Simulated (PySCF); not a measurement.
C₂H₈AlAsFN, singlet, at a GFN2-xTB geometry (such geometries of metal compounds can be far from the true shape); DF-B3LYP/pcseg-0 (PySCF).

Here is a job for PySCF.
```python
from pyscf import gto, scf, dft

mol = gto.M(
    atom='''
Al   -0.103043    0.569384   -0.441869
As    0.072142   -1.808882   -0.585272
H    -0.709416   -1.710314   -1.872827
H    -1.236361   -1.839423    0.177793
F    -0.437883    1.540082   -1.746210
N     0.108832    1.403268    1.141259
C     0.405390    0.677555    2.358344
C     0.029308    2.836702    1.350494
H     1.366150    0.988506    2.785659
H    -0.370339    0.834140    3.117727
H     0.458068   -0.392757    2.127490
H    -0.760785    3.091054    2.067109
H     0.976455    3.235853    1.732672
H    -0.193944    3.314879    0.396694
''',
    basis='pcseg-0',
    charge=0,
    spin=0,
    verbose=4,
    max_memory=1800,
)

mf = dft.RKS(mol)
mf.xc = 'b3lyp'
mf = mf.density_fit(auxbasis='def2-universal-jkfit')
mf.kernel()
```

Problem. Write the output that PySCF gives for this input, abridged.

Solution. 
```
PySCF version 2.14.0

[INPUT] verbose = 4
[INPUT] num. atoms = 14
[INPUT] num. electrons = 82
[INPUT] charge = 0
[INPUT] spin (= nelec alpha-beta = 2S) = 0
[INPUT] symmetry False subgroup None
[INPUT] Mole.unit = angstrom
[INPUT] Symbol           X                Y                Z      unit          X                Y                Z       unit  Magmom
[INPUT]  1 Al    -0.103043000000   0.569384000000  -0.441869000000 AA   -0.194723049054   1.075979819709  -0.835011392935 Bohr   0.0
[INPUT]  2 As     0.072142000000  -1.808882000000  -0.585272000000 AA    0.136328622078  -3.418291571655  -1.106003788376 Bohr   0.0
[INPUT]  3 H     -0.709416000000  -1.710314000000  -1.872827000000 AA   -1.340601948384  -3.232025047009  -3.539130108691 Bohr   0.0
[INPUT]  4 H     -1.236361000000  -1.839423000000   0.177793000000 AA   -2.336383681093  -3.476005697226   0.335980076865 Bohr   0.0
[INPUT]  5 F     -0.437883000000   1.540082000000  -1.746210000000 AA   -0.827478944603   2.910333189372  -3.299858655977 Bohr   0.0
[INPUT]  6 N      0.108832000000   1.403268000000   1.141259000000 AA    0.205662673589   2.651792199366   2.156666947195 Bohr   0.0
[INPUT]  7 C      0.405390000000   0.677555000000   2.358344000000 AA    0.766076073637   1.280393384330   4.456624267511 Bohr   0.0
[INPUT]  8 C      0.029308000000   2.836702000000   1.350494000000 AA    0.055384093259   5.360589877006   2.552063792868 Bohr   0.0
[INPUT]  9 H      1.366150000000   0.988506000000   2.785659000000 AA    2.581649345075   1.868005612489   5.264132586430 Bohr   0.0
[INPUT] 10 H     -0.370339000000   0.834140000000   3.117727000000 AA   -0.699839283245   1.576296149545   5.891650161162 Bohr   0.0
[INPUT] 11 H      0.458068000000  -0.392757000000   2.127490000000 AA    0.865623066427  -0.742203163506   4.020373432751 Bohr   0.0
[INPUT] 12 H     -0.760785000000   3.091054000000   2.067109000000 AA   -1.437675289677   5.841245496241   3.906269879624 Bohr   0.0
[INPUT] 13 H      0.976455000000   3.235853000000   1.732672000000 AA    1.845232522962   6.114875949352   3.274275543702 Bohr   0.0
[INPUT] 14 H     -0.193944000000   3.314879000000   0.396694000000 AA   -0.366501043503   6.264213446072   0.749643015258 Bohr   0.0

nuclear repulsion = 495.213913622509
number of shells = 21
number of NR pGTOs = 166
number of NR cGTOs = 87
basis = pcseg-0
ecp = {}

******** <class 'pyscf.df.df_jk.DFRKS'> ********
method = DFRKS
initial guess = minao
damping factor = 0
level_shift factor = 0
DIIS = <class 'pyscf.scf.diis.CDIIS'>
diis_start_cycle = 1
diis_space = 8
diis_damp = 0
SCF conv_tol = 1e-09
SCF conv_tol_grad = None
SCF max_cycles = 50
direct_scf = False
XC library pyscf.dft.libxc version 7.1.2
    S. Lehtola, C. Steigemann, M. J. T. Oliveira, and M. A. L. Marques,  SoftwareX 7, 1–5 (2018)
XC functionals = b3lyp
    P. J. Stephens, F. J. Devlin, C. F. Chabalowski, and M. J. Frisch,  J. Phys. Chem. 98, 11623 (1994)
radial grids:
    Treutler-Ahlrichs [JCP 102, 346 (1995); DOI:10.1063/1.469408] (M4) radial grids

becke partition: Becke, JCP 88, 2547 (1988); DOI:10.1063/1.454033
pruning grids: <function nwchem_prune>
grids dens level: 3
symmetrized grids: False
atomic radii adjust function: <function treutler_atomic_radii_adjust>
small_rho_cutoff = 0
Set gradient conv threshold to 3.16228e-05
Initial guess from minao.
tot grids = 174472
******** <class 'pyscf.df.df.DF'> ********
auxbasis = def2-universal-jkfit
init E= -2709.37166733833
  HOMO = -0.273950123803026  LUMO = -0.071186298074368  gap/eV = 5.51748
cycle= 1 E= -2710.36343476832  delta_E= -0.992  |g|= 0.631  |ddm|= 3.64
  HOMO = -0.160932109680042  LUMO = -0.0101058421925879  gap/eV = 4.10419
cycle= 2 E= -2710.24211409023  delta_E= 0.121  |g|= 1.06  |ddm|= 1.91
  HOMO = -0.229066182196182  LUMO = -0.0180318034947073  gap/eV = 5.74254
cycle= 3 E= -2710.44495534273  delta_E= -0.203  |g|= 0.0629  |ddm|= 1.14
  HOMO = -0.225129688902875  LUMO = -0.0173566666269496  gap/eV = 5.65379
cycle= 4 E= -2710.44607127802  delta_E= -0.00112  |g|= 0.0274  |ddm|= 0.179
  HOMO = -0.227039166534418  LUMO = -0.0174629945063827  gap/eV = 5.70286
cycle= 5 E= -2710.44631516463  delta_E= -0.000244  |g|= 0.00424  |ddm|= 0.0523
  HOMO = -0.226611960215699  LUMO = -0.0174974536960706  gap/eV = 5.69030
cycle= 6 E= -2710.44631708499  delta_E= -1.92e-06  |g|= 0.0026  |ddm|= 0.00623
  HOMO = -0.226965537436248  LUMO = -0.017527841930872  gap/eV = 5.69909
cycle= 7 E= -2710.44631857064  delta_E= -1.49e-06  |g|= 0.000279  |ddm|= 0.00285
  HOMO = -0.226927515580122  LUMO = -0.0175169368837609  gap/eV = 5.69835
cycle= 8 E= -2710.44631858763  delta_E= -1.7e-08  |g|= 0.000114  |ddm|= 0.000517
  HOMO = -0.226937141630731  LUMO = -0.0175155189839726  gap/eV = 5.69865
cycle= 9 E= -2710.44631859136  delta_E= -3.73e-09  |g|= 1.66e-05  |ddm|= 0.000184
  HOMO = -0.226938166986775  LUMO = -0.017516455770803  gap/eV = 5.69866
cycle= 10 E= -2710.44631859145  delta_E= -8.91e-11  |g|= 2.77e-06  |ddm|= 2.83e-05
  HOMO = -0.226937809374129  LUMO = -0.0175160196836326  gap/eV = 5.69866
Extra cycle  E= -2710.44631859145  delta_E= -2.27e-12  |g|= 2.72e-06  |ddm|= 9.68e-06
converged SCF energy = -2710.44631859145
```
